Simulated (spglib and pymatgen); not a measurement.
## Ba$_{2}$NdMoO$_{6}$ in Fm-3m

Space group Fm-3m (No. 225); a = b = c = 8.661 Å, α = β = γ = 90.00°

```tsv
atom	site	symmetry	x	y	z
Ba	8c	-43m	0.2500	0.2500	0.2500
Nd	4b	m-3m	0.5000	0.5000	0.5000
Mo	4a	m-3m	0.0000	0.0000	0.0000
O	24e	4m.m	0.0000	0.0000	0.2310
```

Q: Generate every atomic position in the conventional cell.

A: 40 atoms, in fractional coordinates:

```csv
atom,x,y,z
Ba,0.2500,0.2500,0.2500
Ba,0.2500,0.2500,0.7500
Ba,0.2500,0.7500,0.2500
Ba,0.2500,0.7500,0.7500
Ba,0.7500,0.2500,0.2500
Ba,0.7500,0.2500,0.7500
Ba,0.7500,0.7500,0.2500
Ba,0.7500,0.7500,0.7500
Nd,0.0000,0.0000,0.5000
Nd,0.0000,0.5000,0.0000
Nd,0.5000,0.0000,0.0000
Nd,0.5000,0.5000,0.5000
Mo,0.0000,0.0000,0.0000
Mo,0.0000,0.5000,0.5000
Mo,0.5000,0.0000,0.5000
Mo,0.5000,0.5000,0.0000
O,0.0000,0.0000,0.2310
O,0.0000,0.0000,0.7690
O,0.0000,0.2310,0.0000
O,0.0000,0.2690,0.5000
O,0.0000,0.5000,0.2690
O,0.0000,0.5000,0.7310
O,0.0000,0.7310,0.5000
O,0.0000,0.7690,0.0000
O,0.2310,0.0000,0.0000
O,0.2310,0.5000,0.5000
O,0.2690,0.0000,0.5000
O,0.2690,0.5000,0.0000
O,0.5000,0.0000,0.2690
O,0.5000,0.0000,0.7310
O,0.5000,0.2310,0.5000
O,0.5000,0.2690,0.0000
O,0.5000,0.5000,0.2310
O,0.5000,0.5000,0.7690
O,0.5000,0.7310,0.0000
O,0.5000,0.7690,0.5000
O,0.7310,0.0000,0.5000
O,0.7310,0.5000,0.0000
O,0.7690,0.0000,0.0000
O,0.7690,0.5000,0.5000
```

Coordinates from mp-18904 of the Materials Project (computed, not measured). (spglib and pymatgen; tolerance 0.01 Å.)
